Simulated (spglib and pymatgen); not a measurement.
# Ca3Si3H2O10 structure problem

Space group P-1 (No. 2); a = 6.898 Å, b = 7.053 Å, c = 9.565 Å, α = 95.83°, β = 108.49°, γ = 95.54°

| atom | site | symmetry | x | y | z |
|---|---|---|---|---|---|
| Ca | 2i | 1 | 0.1774 | 0.2805 | 0.3440 |
| Ca | 2i | 1 | 0.2462 | 0.0953 | 0.6809 |
| Ca | 2i | 1 | 0.2687 | 0.8443 | 0.0091 |
| Si | 2i | 1 | 0.2766 | 0.3008 | 0.0502 |
| Si | 2i | 1 | 0.6723 | 0.3734 | 0.3399 |
| Si | 2i | 1 | 0.2666 | 0.8034 | 0.3740 |
| H | 2i | 1 | 0.0954 | 0.4682 | 0.8815 |
| H | 2i | 1 | 0.0263 | 0.3987 | 0.6549 |
| O | 2i | 1 | 0.0852 | 0.1944 | 0.0884 |
| O | 2i | 1 | 0.7785 | 0.5014 | 0.0283 |
| O | 2i | 1 | 0.3643 | 0.1546 | 0.9494 |
| O | 2i | 1 | 0.4464 | 0.3866 | 0.2163 |
| O | 2i | 1 | 0.8046 | 0.2305 | 0.2753 |
| O | 2i | 1 | 0.2069 | 0.4087 | 0.5943 |
| O | 2i | 1 | 0.5918 | 0.2769 | 0.4702 |
| O | 2i | 1 | 0.0850 | 0.6091 | 0.2927 |
| O | 2i | 1 | 0.6005 | 0.1456 | 0.7309 |
| O | 2i | 1 | 0.8517 | 0.0227 | 0.5812 |

**Question.** List the strongest reflections for Cu Kα radiation (λ = 1.54184 Å).

**Answer.** Simulated powder pattern, Cu Kα, λ = 1.54184 Å (kinematic, ideal powder, no thermal factors, no anomalous dispersion; the 30 strongest lines at most, above 1 %, up to 2θ = 90°):

```csv
2θ (°),I/Imax (%),hkl
14.98,7.9,(0 -1 1)
25.63,28,(020)
26.17,33,(0 -2 1)
27.53,92,(200)
27.93,7.9,(-2 1 1)
28.14,22,(-2 0 2)
28.41,9.7,(-1 0 3)
28.81,19,(021)
28.86,65,(-1 2 1)
29.53,9.3,(1 -2 1)
29.84,100,(003)
30.58,11,(-2 1 2)
31.98,28,(1 2 -2)
32.03,16,(210)
33.37,25,(-2 0 3)
38.17,14,(2 -2 1)
38.75,31,(0 -3 1)
39.56,14,(-3 0 1)
40.30,16,(-3 1 1)
40.57,11,(1 -3 1)
41.31,18,(-1 1 4)
47.68,30,(203)
48.45,7.1,(-1 2 4)
49.69,25,(3 2 -2)+(-3 2 3)
52.32,16,(1 2 -5)
52.64,17,(1 -4 0)+(0 -3 4)
59.14,8.8,(3 3 -2)
63.21,11,(-1 4 3)+(-3 3 4)
64.02,9.5,(3 -4 0)
64.78,7.4,(-4 1 5)
```

Coordinates from mp-1202207 of the Materials Project (computed, not measured). (spglib and pymatgen; tolerance 0.01 Å.)
